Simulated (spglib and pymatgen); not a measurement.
Space group Cmmm (No. 65); a = 5.020 Å, b = 8.537 Å, c = 7.987 Å, α = β = γ = 90.00°

```csv
atom,site,symmetry,x,y,z
La,4k,mm2,0.0000,0.0000,0.2352
Al,2c,mmm,0.0000,0.5000,0.5000
Ni,8n,m..,0.0000,0.3308,0.2497
Ni,2b,mmm,0.0000,0.5000,0.0000
Ni,4f,..2/m,0.2500,0.2500,0.5000
Ni,4e,..2/m,0.2500,0.2500,0.0000
```

Problem. Decompose the zone-centre vibrations into irreducible representations and say which are IR or Raman active.

Solution. Point group mmm, 12 atoms in the primitive cell, 36 modes. Γ = 3Ag + B1g + 2B2g + 3B3g + 3Au + 7B1u + 9B2u + 8B3u. Acoustic: B1u + B2u + B3u. IR active: 6B1u + 8B2u + 7B3u. Raman active: 3Ag + B1g + 2B2g + 3B3g. Silent: 3Au. (Labels as in phonopy's character tables, standard setting.)

The structure is the DFT-relaxed one (GGA, GGA+U or r2SCAN) of Materials Project entry mp-568040. Analysis: spglib and pymatgen, 0.01 Å.
